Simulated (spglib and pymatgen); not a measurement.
Pr5Ge3C structure problem

```cif
data_C2Ge6Pr10
_chemical_formula_sum 'Pr10 Ge6 C2'
_space_group_name_H-M_alt 'P63/mcm'
_space_group_IT_number 193
_space_group_name_Hall '-P 6c 2'
_cell_length_a 8.91750
_cell_length_b 8.91750
_cell_length_c 6.85758
_cell_angle_alpha 90.000
_cell_angle_beta 90.000
_cell_angle_gamma 120.000
loop_
_atom_site_label
_atom_site_type_symbol
_atom_site_symmetry_multiplicity
_atom_site_Wyckoff_symbol
_atom_site_fract_x
_atom_site_fract_y
_atom_site_fract_z
_atom_site_occupancy
Pr1 Pr 4 d 0.33333 0.66667 0.00000 1
Pr2 Pr 6 g 0.22230 0.22230 0.25000 1
Ge1 Ge 6 g 0.59034 0.59034 0.25000 1
C1 C 2 b 0.00000 0.00000 0.00000 1
```

Problem. Compute the powder pattern for neutron radiation (λ = 1.5401 Å).

Solution. Simulated powder pattern, neutron, λ = 1.5401 Å (kinematic, ideal powder, no thermal factors, coherent scattering alone; the 30 strongest lines at most, above 1 %, up to 2θ = 90°):

```tsv
2θ (°)	d (Å)	I/Imax (%)	hkl
23.01	3.861	19	(2 0 -2 0)
23.78	3.738	16	(1 1 -2 1)
25.96	3.429	15	(0002)
32.92	2.718	95	(1 1 -2 2)
33.32	2.686	100	(2 1 -3 1)
34.81	2.574	35	(3 0 -3 0)
40.54	2.223	16	(2 1 -3 2)
42.59	2.120	15	(2 2 -4 1)
44.25	2.045	31	(3 1 -4 1)
48.66	1.869	21	(2 2 -4 2)
50.16	1.817	13	(3 1 -4 2)
50.67	1.800	48	(2 1 -3 3)
53.38	1.714	24	(0004)
54.38	1.685	18	(4 1 -5 0)
59.03	1.563	19	(3 1 -4 3)
59.81	1.545	29	(5 0 -5 0)
64.03	1.453	25	(3 3 -6 1)
65.32	1.427	25	(3 0 -3 4)
66.30	1.408	39	(5 0 -5 2)
68.76	1.364	27	(3 3 -6 2)
69.98	1.343	14	(4 2 -6 2)
76.34	1.246	20	(3 3 -6 3)
76.68	1.241	26	(2 1 -3 5)
77.03	1.237	22	(5 2 -7 0)
79.44	1.205	15	(6 0 -6 2)
79.69	1.202	21	(4 1 -5 4)
83.63	1.155	12	(3 1 -4 5)
84.30	1.148	37	(5 0 -5 4)
87.47	1.114	15	(6 1 -7 2)
88.14	1.107	21	(1 1 -2 6)
```

The structure is the DFT-relaxed one (GGA, GGA+U or r2SCAN) of Materials Project entry mp-1105708. (spglib and pymatgen; tolerance 0.01 Å.)
